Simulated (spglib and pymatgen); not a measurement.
Space group I4/mmm (No. 139); a = b = 8.9975 Å, c = 5.0789 Å, α = β = γ = 90.00°

```csv
atom,site,symmetry,x,y,z
Sm,2a,4/mmm,0.0000,0.0000,0.0000
Al,8i,m2m.,0.0000,0.3381,0.0000
Al,8j,m2m.,0.0000,0.2252,0.5000
Cr,8f,..2/m,0.2500,0.2500,0.2500
```

Task: Do the factor-group analysis of the Γ-point phonons.

Result: Point group 4/mmm, 13 atoms in the primitive cell, 39 modes. Γ = 2A1g + 2A2g + 2B1g + 2B2g + 2Eg + A1u + 5A2u + 2B1u + 3B2u + 8Eu. Acoustic: A2u + Eu. IR active: 4A2u + 7Eu. Raman active: 2A1g + 2B1g + 2B2g + 2Eg. Silent: 2A2g + A1u + 2B1u + 3B2u. (Labels as in phonopy's character tables, standard setting.)

Structure: Materials Project mp-1104931, relaxed with DFT. Analysis: spglib and pymatgen, 0.01 Å.
